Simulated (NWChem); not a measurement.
Molecule: CH6FNSi; SMILES F[SiH2]NC

```xyz
10

Si    -0.4977    -0.6663    -0.1583
F      0.7466    -1.6684     0.1266
N     -0.3034     0.9275     0.4317
C      0.5075     1.9711    -0.1892
H     -0.6355    -0.5832    -1.6317
H     -1.6738    -1.2483     0.5310
H     -0.5166     1.1057     1.4066
H      0.0176     2.9493    -0.1075
H      1.5134     2.0529     0.2468
H      0.6225     1.7485    -1.2551
```
Atoms are numbered in this order, from 1.

Computed with NWChem. Medium grid unless said otherwise, to which SCAN and Minnesota functionals are sensitive. All runs use the structure optimised with B3LYP/6-31G* (spherical d). Hybrids' shares of exact exchange are those that their runs print; pure functionals count as 0. The functionals differ in more than this share.

| row | share of exact exchange | highest occupied level (eV) |
|---|---|---|
| PBE/def2-TZVP | 0.00 | -5.94 |
| LDA (Slater exchange, VWN5)/def2-TZVP | 0.00 | -6.09 |
| B3LYP/def2-TZVP | 0.20 | -7.10 |
| PBE0/def2-TZVP | 0.25 | -7.34 |
| M06-2X/def2-TZVP | 0.54 | withheld |

Problem. Fit a straight line of the last column on the one before it, predict the withheld value, and compare with the run.

Solution. 
1. Means of the 4 shown rows: x = 0.113, y = -6.618. Slope Σ(x − x̄)(y − ȳ)/Σ(x − x̄)² = -0.2771/0.05188 = -5.342; intercept -6.017.
2. The shown rows scatter about the line by 0.054 (root mean square); the largest residual is +0.08, at PBE/def2-TZVP.
3. At x = 0.54 (M06-2X/def2-TZVP; beyond the shown range) the line gives -8.90.
4. The run gives -8.73, +0.17 from the line, 3.2 times the scatter.
